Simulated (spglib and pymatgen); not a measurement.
Tb₂MnNiO₆ in P2₁/c

Space group P2₁/c (No. 14); a = 5.2936 Å, b = 5.6057 Å, c = 9.2324 Å, α = γ = 90.00°, β = 124.62°

```
atom  site  symmetry       x       y       z
----  ----  --------  ------  ------  ------
Tb      4e         1  0.2302  0.0700  0.2489
Mn      2b        -1  0.5000  0.5000  0.5000
Ni      2c        -1  0.0000  0.0000  0.5000
O       4e         1  0.7409  0.2925  0.0560
O       4e         1  0.3630  0.4656  0.2574
O       4e         1  0.1510  0.3110  0.4482
```

Question: How many optical modes are there at Γ, of which symmetry, and which show in IR and Raman spectra?

Answer: Point group 2/m, 20 atoms in the primitive cell, 60 modes. Γ = 12Ag + 12Bg + 18Au + 18Bu. Acoustic: Au + 2Bu. IR active: 17Au + 16Bu. Raman active: 12Ag + 12Bg. Silent: none. (Labels as in phonopy's character tables, standard setting.)

The structure is the DFT-relaxed one (GGA, GGA+U or r2SCAN) of Materials Project entry mp-573037. By spglib and pymatgen, symprec 0.01 Å.
